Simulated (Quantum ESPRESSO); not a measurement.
Field gradients of InP from the PAW reconstruction of the field gradient on a scalar-relativistic PBE ground state (a modified build of Quantum ESPRESSO, JTH datasets), 20 Ha, k-mesh 6×6×4 through Γ:

```
InP
1.0
    4.16811     0.00000     0.00000
   -2.08405     3.60969     0.00000
    0.00000     0.00000     6.83999
In P
2 2
Direct
  0.66667   0.33333   0.50020
  0.33333   0.66667   0.00020
  0.66667   0.33333   0.87480
  0.33333   0.66667   0.37480
```
The cell comes from the Materials Project (a computed structure). It is InP in P6₃mc; whether this form has been observed was not checked. Stability against distortions was not tested.

Vzz is the sum of three terms, each taken along its main axis: the smooth valence density, the ions (nucleus and frozen core) with the augmentation charges of all other spheres, and the all-electron minus smooth density in the atom's own sphere. The split hangs on the datasets.  Cores are frozen. Against all-electron runs on small test molecules, this scheme's |Vzz| missed by −17 % on In. P had no test against all-electron runs. Spin–orbit coupling is left out, a limit on In.

```csv
site,smooth valence density,ions and other spheres,own sphere,Vzz (a.u.)
"In (atoms 1, 2)",-0.002,0.002,___,___
"P (atoms 3, 4)",-0.001,0.004,___,___
```

**Question.** Fill in the missing entries.

**Answer.** 
- In (atoms 1, 2), own sphere: 0.046
- In (atoms 1, 2), Vzz (a.u.): 0.046
- P (atoms 3, 4), own sphere: 0.036
- P (atoms 3, 4), Vzz (a.u.): 0.039
